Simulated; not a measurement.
Job for the program: R-wB97M-V/def2-TZVPPD on CH3NO (SMILES NC=O). Files ending in .json are basis or fitting sets from the Basis Set Exchange.

Input for the program:
```yaml
crystal:
  periodic: [false, false, false]
  atoms:
    - {symbol: N, position_ang: [-0.30234389, -1.15676771, 3.03551755]}
    - {symbol: C, position_ang: [0.26883400, 0.04300976, 3.28156791]}
    - {symbol: O, position_ang: [0.50111008, 0.88794474, 2.44205968]}
    - {symbol: H, position_ang: [-0.56425089, -1.39028242, 2.08710066]}
    - {symbol: H, position_ang: [-0.46745216, -1.81359958, 3.77708081]}
    - {symbol: H, position_ang: [0.51270042, 0.19055538, 4.34941997]}
basis:
  gaussian:
    orbitals: def2-TZVPPD.json
hamiltonian:
  xc: {name: wB97M-V}
scf: {lower_state_search: off}
```

Q: Predict the final total energy.

A: -169.9107 hartree.
